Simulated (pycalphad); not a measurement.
CALPHAD calculation (pycalphad, COST 507 light-alloy database (1999)), 1 atm. The database dates from 1999; later assessments differ in places, in temperatures and in the compounds included. Not assessed as a whole: an extrapolation from subsystems, which can miss ternary compounds. Amounts are mole fractions of atoms.

Task: Give the equilibrium state of Al-0.8172Fe-9.676Cu (wt.%) at 550 K.

Result: 
```
T = 550.00 K, P = 101325 Pa, N = 1 mol of atoms
G = -20211 J/mol, H = 4021 J/mol, S = 44.06 J/(mol K)  (SER reference)
chemical potentials (J/mol): Al -17728, Fe -126600, Cu -64073
phase             fraction      x(Al)      x(Fe)      x(Cu)
FCC_A1              0.8543     0.9985   2.95e-07     0.0015
ALCU_THETA          0.1279     0.6682       none     0.3318
AL13FE4             0.0178     0.7646     0.2354       none
```

Task: Give the equilibrium state of Al-0.8172Fe-9.676Cu (wt.%) at 900 K.

Result: liquid, fraction 0.878, with 0.71 Fe, 10.8 Cu wt.%; fcc, fraction 0.118, with 0.03 Fe, 1.2 Cu wt.%; AL13FE4, fraction 0.004, with 39.1 Fe, no Cu wt.%.

Database names, with the compositions (at.%) that they take in these runs: AL13FE4: Al 76 Fe 24; ALCU_THETA: Al 67 Cu 32. FCC_A1 is fcc. An entry "none" or "no" means that the model of the phase leaves that element out.
